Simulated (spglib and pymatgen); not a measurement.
Space group C2/c (No. 15); a = 7.670 Å, b = 5.549 Å, c = 7.841 Å, α = 90.00°, β = 97.18°, γ = 90.00°

```csv
atom,site,symmetry,x,y,z
Pd,4c,-1,0.2500,0.2500,0.0000
S,4e,2,0.0000,0.0767,0.2500
O,8f,1,0.3384,0.4294,0.2181
O,8f,1,0.0176,0.2277,0.0971
```

Q: List all atoms of the conventional cell.

A: 24 atoms, in fractional coordinates:

| atom | x | y | z |
|---|---|---|---|
| Pd | 0.2500 | 0.2500 | 0.0000 |
| Pd | 0.2500 | 0.7500 | 0.5000 |
| Pd | 0.7500 | 0.2500 | 0.5000 |
| Pd | 0.7500 | 0.7500 | 0.0000 |
| S | 0.0000 | 0.0767 | 0.2500 |
| S | 0.0000 | 0.9233 | 0.7500 |
| S | 0.5000 | 0.4233 | 0.7500 |
| S | 0.5000 | 0.5767 | 0.2500 |
| O | 0.1616 | 0.0706 | 0.7819 |
| O | 0.1616 | 0.9294 | 0.2819 |
| O | 0.3384 | 0.4294 | 0.2181 |
| O | 0.3384 | 0.5706 | 0.7181 |
| O | 0.6616 | 0.4294 | 0.2819 |
| O | 0.6616 | 0.5706 | 0.7819 |
| O | 0.8384 | 0.0706 | 0.7181 |
| O | 0.8384 | 0.9294 | 0.2181 |
| O | 0.0176 | 0.2277 | 0.0971 |
| O | 0.0176 | 0.7723 | 0.5971 |
| O | 0.4824 | 0.2723 | 0.9029 |
| O | 0.4824 | 0.7277 | 0.4029 |
| O | 0.5176 | 0.2723 | 0.5971 |
| O | 0.5176 | 0.7277 | 0.0971 |
| O | 0.9824 | 0.2277 | 0.4029 |
| O | 0.9824 | 0.7723 | 0.9029 |

The structure is the DFT-relaxed one (GGA, GGA+U or r2SCAN) of Materials Project entry mp-28952. Worked out with spglib and pymatgen to 0.01 Å.
